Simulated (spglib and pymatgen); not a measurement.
Nb(ZnGa)3 in R-3m

Space group R-3m, hexagonal axes (No. 166); a = 5.406 Å, b = 5.406 Å, c = 13.930 Å, α = 90.00°, β = 90.00°, γ = 120.00°

| atom | site | symmetry | x | y | z |
|---|---|---|---|---|---|
| Nb | 3a | -3m | 0.0000 | 0.0000 | 0.0000 |
| Zn | 9d | .2/m | 0.5000 | 0.5000 | 0.5000 |
| Ga | 9e | .2/m | 0.0000 | 0.5000 | 0.0000 |

**Question.** Expand the sites to the full conventional cell.

**Answer.** 21 atoms, in fractional coordinates:

| atom | x | y | z |
|---|---|---|---|
| Nb | 0.0000 | 0.0000 | 0.0000 |
| Nb | 0.3333 | 0.6667 | 0.6667 |
| Nb | 0.6667 | 0.3333 | 0.3333 |
| Zn | 0.0000 | 0.5000 | 0.5000 |
| Zn | 0.1667 | 0.3333 | 0.8333 |
| Zn | 0.1667 | 0.8333 | 0.8333 |
| Zn | 0.3333 | 0.1667 | 0.1667 |
| Zn | 0.5000 | 0.0000 | 0.5000 |
| Zn | 0.5000 | 0.5000 | 0.5000 |
| Zn | 0.6667 | 0.8333 | 0.8333 |
| Zn | 0.8333 | 0.1667 | 0.1667 |
| Zn | 0.8333 | 0.6667 | 0.1667 |
| Ga | 0.0000 | 0.5000 | 0.0000 |
| Ga | 0.1667 | 0.3333 | 0.3333 |
| Ga | 0.1667 | 0.8333 | 0.3333 |
| Ga | 0.3333 | 0.1667 | 0.6667 |
| Ga | 0.5000 | 0.0000 | 0.0000 |
| Ga | 0.5000 | 0.5000 | 0.0000 |
| Ga | 0.6667 | 0.8333 | 0.3333 |
| Ga | 0.8333 | 0.1667 | 0.6667 |
| Ga | 0.8333 | 0.6667 | 0.6667 |

The structure is the DFT-relaxed one (GGA, GGA+U or r2SCAN) of Materials Project entry mp-1220689. By spglib and pymatgen, symprec 0.01 Å.
